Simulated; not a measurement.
Input and output of a zone-centre phonon calculation for a (001) slab of Ti (cut from a parent of space group no. 194; 4 atoms in the cell).

Method: PBE (plane waves, PAW).

```xyz
4
Lattice="2.9322 0.0000 0.0000 -1.4661 2.5394 0.0000 0.0000 0.0000 16.9613" Properties=species:S:1:pos:R:3 pbc="T T T"
Ti     0.0000     1.6929     5.0000
Ti     1.4661     0.8465     7.3205
Ti     0.0000     1.6929     9.6409
Ti     1.4661     0.8465    11.9613
```

Reference input (self-consistent single point, DFT, PBE, plane waves, default PAW files): basis.ecutwfc = 30.9 Ry; kpoints.mp_grid.grid = 9 9 1; hamiltonian.xc = pbe; hamiltonian.pseudopotentials = {kind: paw} (the program's default PAW files); scf.occupations.method = gaussian; scf.occupations.width = 0.02 Ry. This run's input differs from it in these lines:

```diff
@@ -19,6 +19,4 @@
   occupations: { method: gaussian, width: 0.02 Ry }
-output:
-  forces: true
-  eigenvalues: true
-  stress: true
+phonons:
+  method: dfpt
```

The program printed (abridged):

```
SCF iter   1: F=—  HF=-9996.886449 eV  |F-HF|=—  |Δ(HF+E_count)|=         —  Δρ=8.17e-3  dr2=5.45e-1  ethr=1.77e-3  ⟨swp⟩=5.2  Hψ=6618  notcnv=0
all-band conjugate gradients solve this SCF's bands
automatic band count: the SCF goes on with 34 bands, as 29 were too few: the levels above may hold too much charge
preconditioner: auto → LDOS
SCF iter   2: F=—  HF=-9996.877800 eV  |F-HF|=—  |Δ(HF+E_count)|=   8.65e-3  Δρ=2.73e-3  dr2=2.64e-2  ethr=1.14e-3  ⟨swp⟩=1.0  Hψ=1050  notcnv=0
   [... lines left out ...]
SCF iter   9: F=—  HF=-9996.877174 eV  |F-HF|=—  |Δ(HF+E_count)|=   1.35e-8  Δρ=1.42e-6  dr2=2.09e-9  ethr=9.51e-11  ⟨swp⟩=2.4  Hψ=1227  notcnv=0
SCF iter  10: F=—  HF=-9996.877174 eV  |F-HF|=—  |Δ(HF+E_count)|=   1.02e-9  Δρ=4.35e-7  dr2=3.61e-10  ethr=4.36e-12  ⟨swp⟩=3.3  Hψ=1741  notcnv=0
SCF iter  11: F=—  HF=-9996.877174 eV  |F-HF|=—  |Δ(HF+E_count)|=  1.66e-10  Δρ=1.34e-7  dr2=4.04e-11  ethr=1.00e-12  ⟨swp⟩=3.0  Hψ=1155  notcnv=0
SCF iter  12: F=-9996.877174 eV  HF=-9996.877174 eV  |F-HF|=0.00e0  |Δ(HF+E_count)|=  2.24e-10  Δρ=4.49e-8  dr2=5.61e-12  ethr=1.00e-12  ⟨swp⟩=10.1  Hψ=3923  notcnv=0
SCF 1 converged in 12 iterations: F = -9996.877174 eV  dr2 = 5.61e-12
DFPT response loops at Γ: preconditioner auto → none (partly filled bands, converged f_vac=0.360); β = 0.50; Broyden in place of MSR1
Free energy (F): -9996.877174 eV
Internal energy: -9996.574103 eV  (E = F + TS)
E sigma→0 (E₀):  -9996.725638 eV
Entropy (-TS):   -0.303071 eV (-75.768 meV/atom)
Fermi energy:    5.567185 eV
--- Phonons (Γ-DFPT): 4 representative perturbations + reference, on 25 of 81 k-points (Σ response iterations 19) ---
  k mesh reduced under 2 symmetry operations, with k and −k counted as one. Each operation leaves every solved perturbation unchanged …
  ASR residual: 3.297e-4 → 0.000e0 eV/Å²; symmetrization residual: 1.235e-5 eV/Å²
  ASR residual per site (eV/Å²): 3.30e-4 2.65e-5 2.65e-5 3.30e-4
  Γ frequencies (cm⁻¹): 0.00 0.00 0.00 53.32 53.32 95.59 95.59 97.06 97.06 103.50 166.75 188.85
  non-analytic LO–TO correction: not included (Born effective charges unavailable; polar crystals: no LO–TO splitting at Γ)
```

The run converged in 12 iterations. 

Summary of the result:
Free energy E − TS (on the zero of these files): -9996.8772 eV
Fermi level (on the code's own zero): 5.57 eV
Zone-centre frequencies (cm⁻¹; negative means imaginary): 0, 0, 0, 53, 53, 96, 96, 97, 97, 104, 167, 189

The starting cell comes from a database of computed structures (which also holds hypothetical and non-ambient phases and stackings), without a prior relaxation at this level. The slab is cut from that crystal, and its faces are unrelaxed. Its lattice was rescaled in the plane by a random factor within 2.5 % of one. Spin polarisation is off.

Cost on one core of a shared machine: roughly 70 s.

Keys are those of the program.
